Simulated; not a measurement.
The cell below is in an arbitrary setting: basis, origin, orientation and order of atoms are not standard.

```
CELL_PARAMETERS angstrom
     -7.70804     3.56239    -3.28942
     -0.52652    -3.04613    -2.06511
      4.85110    -1.30157     4.02928
ATOMIC_POSITIONS crystal
  As 0.54696 0.04237 0.35601
  Nb 0.04696 0.04237 0.35601
```

Question: Reduce this cell to its standard setting and name the space group.

Answer: Cubic, point group m-3m, Pearson symbol cF8, rock salt structure; the primitive cell holds 2 atoms. Sites, in one of the equivalent choices of origin:

Space group Fm-3m (No. 225); a = b = c = 5.2575 Å, α = β = γ = 90.00°

| atom | site | symmetry | x | y | z |
|---|---|---|---|---|---|
| As | 4a | m-3m | 0.0000 | 0.0000 | 0.0000 |
| Nb | 4b | m-3m | 0.5000 | 0.5000 | 0.5000 |

Relaxed structure: r2SCAN, not spin-polarised, no dispersion term. The cell is a decorated prototype, which may or may not be a known phase. (spglib and pymatgen; tolerance 0.01 Å.)
